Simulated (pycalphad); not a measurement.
All values are pycalphad results on the COST 507 light-alloy database (1999) (1 atm), not direct measurements. The database dates from 1999; later assessments differ in places, in temperatures and in the compounds included. Amounts are mole fractions of atoms.

Q: Give the equilibrium state of Mg-0.07Zn-1.16Cu (at.%) at 810 K.

A: 
```
T = 810.00 K, P = 101325 Pa, N = 1 mol of atoms
G = -34772 J/mol, H = 14743 J/mol, S = 61.13 J/(mol K)  (SER reference)
chemical potentials (J/mol): Mg -34362, Zn -92152, Cu -66203
phase             fraction      x(Mg)      x(Zn)      x(Cu)
HCP_A3              0.9029     0.9993    0.00028   0.000411
LIQUID              0.0971     0.8797     0.0046     0.1157
```

Q: Give the equilibrium state of Mg-0.07Zn-1.16Cu (at.%) at 590 K.

A: hcp, fraction 0.965, with 0.07 Zn, <0.01 Cu at.%; CUMG2, fraction 0.035, with no Zn, 33.3 Cu at.%.

Database names, with the compositions (at.%) that they take in these runs: CUMG2: Mg 67 Cu 33. HCP_A3 is hcp. An entry "none" or "no" means that the model of the phase leaves that element out.
